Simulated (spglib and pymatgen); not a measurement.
```
CELL_PARAMETERS angstrom
      3.84741    -4.42537     0.00000
      3.84741     4.42537     0.00000
     -0.79941     0.00000     3.66240
ATOMIC_POSITIONS crystal
  Mn 0.00000 0.00000 0.00000
  H  0.22095 0.59999 0.85009
  H  0.77905 0.40001 0.14991
  H  0.40001 0.77905 0.14991
  H  0.59999 0.22095 0.85009
  Cl 0.76154 0.76154 0.40847
  Cl 0.23846 0.23846 0.59153
  O  0.24399 0.75601 0.00000
  O  0.75601 0.24399 0.00000
```

### Question
Compute the reciprocal basis b1, b2, b3 (a_i·b_j = 2π δ_ij).

### Answer
rows in 1/Å:
```
 0.8165  -0.7099   0.1782
 0.8165   0.7099   0.1782
 0.0000   0.0000   1.7156
```

Zone volume 1.989 Å⁻³.

### Question
Reduce the Γ-centred 4×4×6 Monkhorst–Pack mesh by symmetry and time reversal: how many points are left?

### Answer
34 of 96.

Coordinates from mp-504548 of the Materials Project (computed, not measured). (spglib and pymatgen; tolerance 0.01 Å.)
